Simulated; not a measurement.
**Quick settings and what they miss: a (001) slab of KF (cut from a parent of space group no. 225; 8 atoms in the cell)**

Self-consistent single point.

```xyz
8
Lattice="3.7423 0.0000 0.0000 -3.7423 3.7423 0.0000 0.0000 0.0000 21.9632" Properties=species:S:1:pos:R:3 pbc="T T T"
F      1.8711     1.8711     9.6544
F      0.0000     0.0000     7.0000
F      1.8711     1.8711    14.9632
F      0.0000     0.0000    12.3088
K      0.0000     0.0000     9.6544
K      1.8711     1.8711     7.0000
K      0.0000     0.0000    14.9632
K      1.8711     1.8711    12.3088
```

Computed with PBE, PAW files (plane waves).

Base settings: basis.ecutwfc = 420 eV; kpoints.mp_grid.grid = 12 12 1; hamiltonian.xc = pbe; hamiltonian.pseudopotentials = {kind: paw} (the program's default PAW files); scf.occupations.method = cold; scf.occupations.width = 0.1 eV; efield.axis = 3; efield.dipole_correction = true.

Tight run (finer mesh or higher cutoff; not a proven limit): basis.ecutwfc: 420 eV → 590 eV; kpoints.mp_grid.grid: 12 12 1 → 17 17 1; scf.convergence.dr2_threshold: default (1e-07 eV) → 1e-09 eV. It gave top of the valence band (on the code's own zero) -2.27 eV; gap on the k-point mesh 5.31 eV; largest force (vector length) 0.129 eV/Å.

Quick runs, as changes from the base:
- A: the base itself
- B: basis.ecutwfc: 420 eV → 210 eV; kpoints.mp_grid.grid: 12 12 1 → 4 4 1
- C: basis.ecutwfc: 420 eV → 210 eV; kpoints.mp_grid.grid: 12 12 1 → 8 8 1; scf.convergence.dr2_threshold: default (1e-07 eV) → 0.001 eV
- D: basis.ecutwfc: 420 eV → 250 eV; kpoints.mp_grid.grid: 12 12 1 → 1 1 1
- E: basis.ecutwfc: 420 eV → 295 eV; kpoints.mp_grid.grid: 12 12 1 → 4 4 1; hamiltonian.xc: pbe → lda; scf.occupations.method: cold → gaussian; scf.occupations.width: 0.1 eV → 0.136 eV [LDA (PW92)]
- F: basis.ecutwfc: 420 eV → 295 eV; kpoints.mp_grid.grid: 12 12 1 → 8 8 1; scf.convergence.dr2_threshold: default (1e-07 eV) → 0.0001 eV
- G: kpoints.mp_grid.grid: 12 12 1 → 4 4 1; hamiltonian.xc: pbe → b3lyp [B3LYP]
- H: kpoints.mp_grid.grid: 12 12 1 → 2 2 1; hamiltonian.xc: pbe → hse06 [HSE06]

Dashes: time of B, C, D, E, F, under 30 s; energy of E, G, H, another energy zero; count of G, H, another kind of functional, whose work the count does not hold.

Gaps are read on each run's own mesh, which may miss the band edges.

† marks runs with another functional, U, potentials or spin treatment: their distance from the tight run is not a convergence error alone.

The count of work is k-points × plane waves × bands × iterations; it is no time. Core times come from one kind of shared machine and are given to one figure; runs under 30 s give none.

The starting cell comes from a database of computed structures (which also holds hypothetical and non-ambient phases and stackings), without a prior relaxation at this level. The slab is cut from that crystal, and its faces are unrelaxed. Its lattice was rescaled in the plane by a random factor within 2.5 % of one. Spin polarisation is off, though cut faces can carry moments; a gap of a slab can lie between surface states.

| run | energy less tight (meV/atom) | largest miss in a force vector (eV/Å) | gap on the mesh less tight (eV) | count of work / tight | core time / tight (rough) |
|---|---|---|---|---|---|
| A | 1.5 | 0.000 | -0.001 | 0.33 | 0.4 |
| B | 3348.7 | 0.080 | -0.019 | 0.023 | – |
| C | 3373.7 | 0.076 | -0.017 | 0.036 | – |
| D | 1715.6 | 0.102 | -0.614 | 0.0054 | – |
| E† | – | 0.262 | 0.164 | 0.042 | – |
| F | 266.2 | 0.008 | -0.014 | 0.083 | – |
| G† | – | 0.019 | 1.926 | – | 1 |
| H† | – | 0.043 | 1.684 | – | 0.5 |

Among the runs at the tight run's level, the energy misses run from 1.5 to 3373.7 meV/atom.

Keys are those of the program.
